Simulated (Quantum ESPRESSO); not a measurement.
## Habitual settings against a tight run: TiO₂ (P1, 6 atoms in the cell)

Self-consistent single point.

```
TiO2
1.0
    4.59984     0.00000     0.00000
    0.00000     4.59984     0.00000
    0.00000     0.00000     2.95921
Ti O
2 4
Direct
  0.50324   0.50072   0.99637
  0.00005   0.00279   0.50117
  0.69721   0.69761   0.49527
  0.30031   0.29701   0.50690
  0.80549   0.19829   0.99187
  0.19370   0.80359   0.00842
```

Method: PBEsol, SSSP 1.1.2 efficiency (PBE) pseudopotentials (plane waves; Quantum ESPRESSO).

Base settings: ecutwfc = 55 Ry; ecutrho = 440 Ry; occupations = fixed; input_dft = pbesol; potentials = {Ti: ti_pbe_v1.4.uspp.F.UPF, O: O.pbe-n-kjpaw_psl.0.1.UPF}; K_POINTS = automatic 5 5 8 0 0 0; nbnd = 26; conv_thr = 1e-10 Ry; mixing_beta = 0.3.

Tight run (finer mesh or higher cutoff; not a proven limit): ecutwfc: 55 Ry → 77 Ry; ecutrho: 440 Ry → 616 Ry; conv_thr: 1e-10 Ry → 7.3e-11 Ry; K_POINTS: automatic 5 5 8 0 0 0 → automatic 7 7 11 0 0 0. It gave top of the valence band (on the code's own zero) 9.05 eV; gap on the k-point mesh 1.74 eV; pressure -3.33 GPa; largest force (vector length) 0.839 eV/Å.

Quick runs, as changes from the base:
- A: the base itself
- B: occupations: fixed → smearing; nbnd: 26 → default; K_POINTS: automatic 5 5 8 0 0 0 → automatic 4 4 4 1 1 1; smearing: default → gauss; degauss: default → 0.019992 Ry
- C: ecutwfc: 55 Ry → 38 Ry; ecutrho: 440 Ry → 304 Ry; K_POINTS: automatic 5 5 8 0 0 0 → automatic 8 8 8 1 1 1
- D: ecutwfc: 55 Ry → 33 Ry; ecutrho: 440 Ry → 264 Ry; occupations: fixed → smearing; nbnd: 26 → default; conv_thr: 1e-10 Ry → 7.3e-05 Ry; K_POINTS: automatic 5 5 8 0 0 0 → automatic 6 6 6 0 0 0; smearing: default → fd; degauss: default → 0.0099958 Ry
- E: ecutwfc: 55 Ry → 28 Ry; ecutrho: 440 Ry → 224 Ry; K_POINTS: automatic 5 5 8 0 0 0 → automatic 4 4 4 0 0 0
- F: ecutwfc: 55 Ry → 33 Ry; ecutrho: 440 Ry → 264 Ry; K_POINTS: automatic 5 5 8 0 0 0 → automatic 3 3 3 0 0 0

Dashes: pressure of D, not trusted under this conv_thr with d or f elements; time of D, E, F, under 30 s.

Gaps are read on each run's own mesh, which may miss the band edges.

The count of work is k-points × plane waves × bands × iterations; it is no time. Core times come from one kind of shared machine and are given to one figure; runs under 30 s give none.

The starting cell comes from a database of computed structures (which also holds hypothetical and non-ambient phases and stackings), without a prior relaxation at this level. Its atoms were displaced at random from the sites of space group no. 136. In the base run, with a pressure of about -3 GPa the cell is away from its equilibrium volume at this level.

| run | energy less tight (meV/atom) | pressure less tight (GPa) | largest miss in a force vector (eV/Å) | gap on the mesh less tight (eV) | count of work / tight | core time / tight (rough) |
|---|---|---|---|---|---|---|
| A | 11.4 | 0.06 | 0.002 | 0.004 | 0.20 | 0.3 |
| B | 9.3 | 0.01 | 0.011 | 0.466 | 0.063 | 0.09 |
| C | 65.8 | -7.00 | 0.005 | 0.129 | 0.25 | 0.3 |
| D | 268.1 | – | 0.011 | -0.020 | 0.039 | – |
| E | 970.1 | -67.11 | 0.120 | 0.028 | 0.024 | – |
| F | 278.8 | -24.11 | 0.046 | -0.027 | 0.013 | – |

Among the runs at the tight run's level, the energy misses run from 9.3 to 970.1 meV/atom.
